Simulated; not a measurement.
BeF, SMILES [Be+][F], charge +1.

The structure is a stationary point at PBE0-D3(BJ)/def2-TZVPD. The spin state was assumed, not searched.

Two levels are set side by side: PBE/def2-TZVPD and PBE0/def2-TZVPD. Energy differences of separate SCF runs at the same geometry; the states with an electron removed or added have multiplicity 2 and 2. Differences are taken from unrounded values.

```csv
quantity,PBE0,PBE,PBE minus PBE0
vertical ionisation energy (eV),23.22,23.56,0.35
vertical electron affinity (eV),9.14,9.10,-0.04
vertical singlet–triplet gap (eV),6.74,7.07,0.33
```
